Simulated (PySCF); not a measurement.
Gas-phase reaction: WCl6 + 3 F2 ⇌ WF6 + 6 Cl

Method: PySCF energies plus ideal-gas RRHO corrections (1 bar). † marks an energy on the PBE0/def2-TZVP geometry and frequencies; other levels use their own. Open shells (unrestricted): Cl (multiplicity 2); the rest are closed-shell singlets. Spin-orbit splitting is ignored; it lowers the true energy and changes the entropy of Cl. B3LYP is the form with VWN-RPA correlation. W: scalar-relativistic def2 core potential, no spin-orbit coupling.

PBE0/def2-QZVP† gives ΔH°(298 K) = -523 kJ.

Problem. What do PBE0/def2-TZVP, PBE0/def2-SVP†, B3LYP/def2-TZVP† give?

Solution. PBE0/def2-TZVP: -499 kJ; PBE0/def2-SVP†: -530 kJ; B3LYP/def2-TZVP†: -591 kJ. For scale, ΔH°(298 K) is -523 kJ at this level, -526 kJ at ωB97M-V/def2-TZVP†, and runs from -1204 to -196 kJ over the 17 levels computed.
